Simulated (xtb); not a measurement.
AlF, triplet, at a GFN2-xTB geometry (such geometries of metal compounds can be far from the true shape) (the spin is typed, not shown lowest); xtb 6.7.1 with GFN1-xTB.

The xtb input:
```
$ xtb mol.xyz --gfn 1 --uhf 2 --json

# file mol.xyz
2

Al    -0.00000000    -0.00000000    -0.68863415
F      0.00000000     0.00000000     0.99469377
```

The log (banner, timings and long lists left out):

```
   ID    Z sym.   atoms
    1   13 Al     1
    2    9 F      2

           -------------------------------------------------
          |                Calculation Setup                |
           -------------------------------------------------

           -------------------------------------------------
          |                 G F N 1 - x T B                 |
           -------------------------------------------------

          ...................................................
          :                      SETUP                      :
          :.................................................:
          :  # basis functions                  14          :
          :  # atomic orbitals                  13          :
          :  # shells                            5          :
          :  # electrons                        10          :
          :  # halogen bonds                     0          :
          :  max. iterations                   250          :
          :  Hamiltonian                  GFN1-xTB          :
          :  restarted?                      false          :
          :  GBSA solvation                  false          :
          :  PC potential                    false          :
          :  electronic temp.          300.0000000     K    :
          :  accuracy                    1.0000000          :
          :  -> integral cutoff          0.2500000E+02      :
          :  -> integral neglect         0.1000000E-07      :
          :  -> SCF convergence          0.1000000E-05 Eh   :
          :  -> wf. convergence          0.2000000E-04 e    :
          :  Broyden damping             0.4000000          :
          :  net charge                          0          :
          :  unpaired electrons                  2          :
          ...................................................

 iter      E             dE          RMSdq      gap      omega  full diag
   1     -6.1850005 -0.618500E+01  0.491E+00    0.00       0.0  T
   2     -6.1997389 -0.147384E-01  0.461E+00    0.00       1.0  T
   3     -6.2042417 -0.450278E-02  0.293E+00    0.00       1.0  T
   4     -6.2039969  0.244758E-03  0.487E-01    0.00       1.0  T
   5     -6.2044384 -0.441467E-03  0.187E-02    0.00       3.8  T
   6     -6.2044390 -0.608833E-06  0.530E-04    0.00     133.3  T
   7     -6.2044390  0.632570E-10  0.512E-04    0.00     138.1  T
   8     -6.2044390 -0.477847E-09  0.980E-07    0.00   72144.8  T
[...]
         :: total energy              -6.198449586213 Eh    ::
[...]
           -------------------------------------------------

    * Orbital Energies and Occupations

         #    Occupation            Energy/Eh            Energy/eV
      -------------------------------------------------------------
         1        2.0000           -0.8122229             -22.1017
         2        2.0000           -0.5317690             -14.4702
         3        2.0000           -0.5188930             -14.1198
         4        2.0000           -0.5188930             -14.1198
         5        1.0000           -0.4439720             -12.0811
         6        0.5000           -0.1158703              -3.1530 (HOMO)
         7        0.5000           -0.1158703              -3.1530 (LUMO)
         8                         -0.0712302              -1.9383
         9                         -0.0712302              -1.9383
        10                         -0.0592840              -1.6132
        11                         -0.0225019              -0.6123
        12                         -0.0225019              -0.6123
        13                          0.2888720               7.8606
      -------------------------------------------------------------
                  HL-Gap            0.0000000 Eh            0.0000 eV
             Fermi-level           -0.2986514 Eh           -8.1267 eV

  Mulliken/CM5 charges         n(s)   n(p)   n(d)
     1Al    0.29075  0.27645   1.211  1.203  0.295
     2F    -0.29075 -0.27645   1.793  5.498  0.000

Wiberg/Mayer (AO) data.
largest (>0.10) Wiberg bond orders for each atom

 ---------------------------------------------------------------------------
     #   Z sym  total        # sym  WBO       # sym  WBO       # sym  WBO
 ---------------------------------------------------------------------------
     1  13 Al   1.192 --     2 F    1.192
     2   9 F    1.192 --     1 Al   1.192
 ---------------------------------------------------------------------------

Topologies differ in total number of bonds
Writing topology from bond orders to xtbtopo.mol

 dipole moment from electron density (au)
     X       Y       Z
   0.0000  -0.0000  -0.7383  total (Debye):    1.877

           -------------------------------------------------
          | TOTAL ENERGY               -6.198449586213 Eh   |
          | GRADIENT NORM               0.006883907266 Eh/α |
          | HOMO-LUMO GAP               0.000000000000 eV   |
           -------------------------------------------------

normal termination of xtb
```
